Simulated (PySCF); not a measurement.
Gas-phase reaction: 6 CH₂Cl₂ ⇌ C₃H₈ + 4 H + 3 CCl₄

Computed with PySCF and rigid-rotor harmonic-oscillator thermochemistry at 1 bar. The comparison is the NASA 1993 polynomial table, which mixes measured and estimated data. † marks an energy on the PBE0/def2-TZVP geometry and frequencies; other levels use their own. CCSD(T) freezes the core. 6-31G* has spherical d functions here. Open shells (unrestricted): H (multiplicity 2); the rest are closed-shell singlets. CCSD(T) isn't extrapolated to the basis-set limit; its ΔH°(298 K) is 965.4 kJ in def2-SVP and 1056.2 kJ in def2-TZVPP. The harmonic model lacks anharmonicity and excited electronic states, which grow with temperature; levels with a mode under 35 cm⁻¹ are left out. Internal rotation in C₃H₈ is treated as a harmonic vibration of one conformer, which makes the entropy rough.

ΔH° and ΔS° at 298 K: table 1052 kJ, 37 J/K; CCSD(T)/def2-SVP† 965 kJ, 36 J/K; CCSD(T)/def2-TZVPP† 1056 kJ, 36 J/K; HF/6-31G* 992 kJ, 27 J/K; HF/def2-TZVP† 984 kJ, 36 J/K; ωB97M-V/def2-TZVP† 1040 kJ, 36 J/K.

Question: With the heat capacities included, give log10 K at 600, 1000, 1600, 2000, 2500 K for each.

Answer: 
| T (K) | table | CCSD(T)/def2-SVP† | CCSD(T)/def2-TZVPP† | HF/6-31G* | HF/def2-TZVP† | ωB97M-V/def2-TZVP† |
|---|---|---|---|---|---|---|
| 600 | -88.7 | -81.2 | -89.1 | -83.9 | -82.9 | -87.7 |
| 1000 | -50.7 | -46.3 | -51.0 | -48.0 | -47.2 | -50.2 |
| 1600 | -28.9 | -26.1 | -29.0 | -27.3 | -26.7 | -28.5 |
| 2000 | -21.5 | -19.2 | -21.6 | -20.2 | -19.7 | -21.1 |
| 2500 | -15.5 | -13.6 | -15.5 | -14.4 | -14.0 | -15.2 |
Ten kJ in ΔG° is worth 0.87 decades in K at 600 K and 0.21 at 2500 K. Holding ΔH° and ΔS° at their 298 K values would give -20.1 (table), -18.3 (CCSD(T)/def2-SVP†), -20.2 (CCSD(T)/def2-TZVPP†) at 2500 K.
